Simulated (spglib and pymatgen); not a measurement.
Space group Pnma (No. 62); a = 7.190 Å, b = 4.523 Å, c = 7.853 Å, α = β = γ = 90.00°

```
atom  site  symmetry       x       y       z
----  ----  --------  ------  ------  ------
Tb      4c       .m.  0.0125  0.2500  0.6941
Sb      4c       .m.  0.1788  0.2500  0.0878
Ir      4c       .m.  0.2934  0.2500  0.4125
```

Which lines does a powder of this crystal give with neutron radiation (λ = 1.5401 Å)?

Simulated powder pattern, neutron, λ = 1.5401 Å (kinematic, ideal powder, no thermal factors, coherent scattering alone; the 30 strongest lines at most, above 1 %, up to 2θ = 90°):

```json
[
 {"2θ (°)": "25.86", "d (Å)": "3.441", "I/Imax (%)": "20", "hkl": "(111)"},
 {"2θ (°)": "32.63", "d (Å)": "2.741", "I/Imax (%)": "53", "hkl": "(112)"},
 {"2θ (°)": "33.77", "d (Å)": "2.652", "I/Imax (%)": "35", "hkl": "(202)"},
 {"2θ (°)": "33.80", "d (Å)": "2.649", "I/Imax (%)": "100", "hkl": "(211)"},
 {"2θ (°)": "39.26", "d (Å)": "2.292", "I/Imax (%)": "40", "hkl": "(301)"},
 {"2θ (°)": "39.74", "d (Å)": "2.265", "I/Imax (%)": "81", "hkl": "(013)"},
 {"2θ (°)": "39.82", "d (Å)": "2.261", "I/Imax (%)": "57", "hkl": "(020)"},
 {"2θ (°)": "47.38", "d (Å)": "1.917", "I/Imax (%)": "24", "hkl": "(213)"},
 {"2θ (°)": "48.80", "d (Å)": "1.864", "I/Imax (%)": "15", "hkl": "(312)"},
 {"2θ (°)": "53.09", "d (Å)": "1.723", "I/Imax (%)": "9.3", "hkl": "(204)"},
 {"2θ (°)": "53.17", "d (Å)": "1.721", "I/Imax (%)": "32", "hkl": "(222)"},
 {"2θ (°)": "57.15", "d (Å)": "1.610", "I/Imax (%)": "42", "hkl": "(321)"},
 {"2θ (°)": "60.25", "d (Å)": "1.534", "I/Imax (%)": "15", "hkl": "(105)"},
 {"2θ (°)": "64.67", "d (Å)": "1.440", "I/Imax (%)": "58", "hkl": "(314)"},
 {"2θ (°)": "65.97", "d (Å)": "1.415", "I/Imax (%)": "9.4", "hkl": "(501)"},
 {"2θ (°)": "66.30", "d (Å)": "1.408", "I/Imax (%)": "9.2", "hkl": "(413)"},
 {"2θ (°)": "66.36", "d (Å)": "1.407", "I/Imax (%)": "10", "hkl": "(420)"},
 {"2θ (°)": "67.14", "d (Å)": "1.393", "I/Imax (%)": "9.4", "hkl": "(323)"},
 {"2θ (°)": "67.77", "d (Å)": "1.381", "I/Imax (%)": "16", "hkl": "(132)"},
 {"2θ (°)": "68.37", "d (Å)": "1.371", "I/Imax (%)": "13", "hkl": "(224)"},
 {"2θ (°)": "68.46", "d (Å)": "1.369", "I/Imax (%)": "31", "hkl": "(231)"},
 {"2θ (°)": "72.24", "d (Å)": "1.306", "I/Imax (%)": "31", "hkl": "(033)"},
 {"2θ (°)": "73.05", "d (Å)": "1.294", "I/Imax (%)": "49", "hkl": "(512)"},
 {"2θ (°)": "74.67", "d (Å)": "1.270", "I/Imax (%)": "23", "hkl": "(125)"},
 {"2θ (°)": "77.53", "d (Å)": "1.230", "I/Imax (%)": "19", "hkl": "(206)"},
 {"2θ (°)": "77.68", "d (Å)": "1.228", "I/Imax (%)": "12", "hkl": "(233)"},
 {"2θ (°)": "79.90", "d (Å)": "1.199", "I/Imax (%)": "15", "hkl": "(521)"},
 {"2θ (°)": "85.66", "d (Å)": "1.133", "I/Imax (%)": "9.8", "hkl": "(026)"},
 {"2θ (°)": "85.85", "d (Å)": "1.131", "I/Imax (%)": "18", "hkl": "(040)"},
 {"2θ (°)": "87.52", "d (Å)": "1.113", "I/Imax (%)": "9.0", "hkl": "(316)"}
]
```

The structure is the DFT-relaxed one (GGA, GGA+U or r2SCAN) of Materials Project entry mp-1208331. Analysis: spglib and pymatgen, 0.01 Å.
